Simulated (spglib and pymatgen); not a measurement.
An unreduced description of a crystal follows.

```cif
data_Ru3Ta
_chemical_formula_sum 'Ru3 Ta1'
_space_group_name_H-M_alt 'P 1'
_space_group_IT_number 1
_cell_length_a 6.71605
_cell_length_b 5.48363
_cell_length_c 5.48363
_cell_angle_alpha 60.000
_cell_angle_beta 90.000
_cell_angle_gamma 144.736
loop_
_space_group_symop_operation_xyz
  'x, y, z'
loop_
_atom_site_label
_atom_site_type_symbol
_atom_site_fract_x
_atom_site_fract_y
_atom_site_fract_z
_atom_site_occupancy
Ru1 Ru 0.38165 0.87538 0.46728 1
Ru2 Ru 0.38165 0.37538 0.96728 1
Ru3 Ru 0.38165 0.87538 0.96728 1
Ta1 Ta 0.38165 0.37538 0.46728 1
```

Reduce this cell to its standard setting and name the space group.

Cubic, point group m-3m, Pearson symbol cP4, Cu3Au type structure; the primitive cell holds 4 atoms. Sites, in one of the equivalent choices of origin:

Space group Pm-3m (No. 221); a = b = c = 3.8775 Å, α = β = γ = 90.00°

| atom | site | symmetry | x | y | z |
|---|---|---|---|---|---|
| Ta | 1b | m-3m | 0.5000 | 0.5000 | 0.5000 |
| Ru | 3d | 4/mm.m | 0.0000 | 0.0000 | 0.5000 |

Coordinates from mp-867816 of the Materials Project (computed, not measured). (spglib and pymatgen; tolerance 0.01 Å.)
